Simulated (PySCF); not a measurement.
Gas-phase reaction: 3 GeO + 3 F2 → 3 GeF2 + O3

Computed with PySCF and rigid-rotor harmonic-oscillator thermochemistry at 1 bar. † marks an energy on the PBE0/def2-TZVP geometry and frequencies; other levels use their own. MP2 and CCSD(T) freeze the core. 6-31G* has spherical d functions here. All species are closed-shell singlets. B3LYP is the form with VWN-RPA correlation. Ge: all electrons, no relativistic terms. MP2 isn't extrapolated to the basis-set limit. CCSD(T) isn't extrapolated to the basis-set limit. Strong static correlation: O3. Warning, large T1 diagnostic: GeO, O3 (CCSD(T)/def2-TZVPP†).

```
level                ΔH°(298 K), kJ
-------------------  --------------
B3LYP/6-31G*                      ?
BLYP/def2-TZVP†               -1295
CCSD(T)/def2-TZVPP†           -1311
MP2/def2-SVP†                 -1305
MP2/def2-TZVPP†               -1361
PBE0/def2-TZVP                    ?
ωB97M-V/def2-TZVP†                ?
```

Q: Fill in the missing entries.

A: 
- B3LYP/6-31G*, ΔH°(298 K), kJ: -1302
- PBE0/def2-TZVP, ΔH°(298 K), kJ: -1379
- ωB97M-V/def2-TZVP†, ΔH°(298 K), kJ: -1368
